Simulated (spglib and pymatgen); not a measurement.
## DyAl$_{7}$Au$_{3}$: one structure

Space group R-3c, hexagonal axes (No. 167); a = b = 8.042 Å, c = 20.931 Å, α = β = 90.00°, γ = 120.00°

| atom | site | symmetry | x | y | z |
|---|---|---|---|---|---|
| Dy | 6b | -3. | 0.0000 | 0.0000 | 0.0000 |
| Al | 36f | 1 | 0.1951 | 0.2051 | 0.1370 |
| Al | 6a | 32 | 0.0000 | 0.0000 | 0.2500 |
| Au | 18e | .2 | 0.3245 | 0.3245 | 0.2500 |

List the strongest reflections for Mo Kα radiation (λ = 0.71073 Å).

Simulated powder pattern, Mo Kα, λ = 0.71073 Å (kinematic, ideal powder, no thermal factors, no anomalous dispersion; the 30 strongest lines at most, above 1 %, up to 2θ = 45°):

```csv
2θ (°),d (Å),I/Imax (%),hkl
7.03,5.798,7.2,(0 1 -1 2)
11.69,3.488,11,(0006)
11.71,3.484,100,(1 1 -2 3)
12.35,3.304,5.3,(2 0 -2 2)
15.50,2.635,41,(1 1 -2 6)
16.00,2.553,5.8,(1 2 -3 2)
16.69,2.449,7.4,(0 1 -1 8)
17.38,2.352,10,(2 1 -3 4)
17.61,2.322,45,(3 0 -3 0)
20.33,2.013,38,(1 1 -2 9)
21.19,1.933,22,(0 3 -3 6)+(3 0 -3 6)
21.20,1.932,32,(2 2 -4 3)
23.51,1.744,5.9,(0 0 0 12)
23.54,1.742,12,(2 2 -4 6)
27.02,1.521,8.0,(2 2 -4 9)
27.69,1.485,24,(4 1 -5 3)+(1 4 -5 3)
29.53,1.394,25,(3 0 -3 12)+(0 3 -3 12)
29.55,1.393,16,(1 4 -5 6)+(4 1 -5 6)
30.75,1.340,8.4,(3 3 -6 0)
31.28,1.318,7.9,(1 1 -2 15)
32.44,1.272,15,(4 1 -5 9)+(1 4 -5 9)
33.00,1.251,6.2,(3 3 -6 6)
35.65,1.161,7.5,(6 0 -6 0)
36.12,1.146,6.2,(2 2 -4 15)
37.65,1.101,12,(2 5 -7 3)+(5 2 -7 3)
39.07,1.063,10,(3 3 -6 12)
39.09,1.062,5.4,(2 5 -7 6)+(5 2 -7 6)
40.45,1.028,7.4,(1 4 -5 15)+(4 1 -5 15)
41.39,1.006,6.6,(2 5 -7 9)+(5 2 -7 9)
43.15,0.966,5.9,(6 0 -6 12)+(0 6 -6 12)
```

Structure: Materials Project mp-16623, relaxed with DFT. By spglib and pymatgen, symprec 0.01 Å.
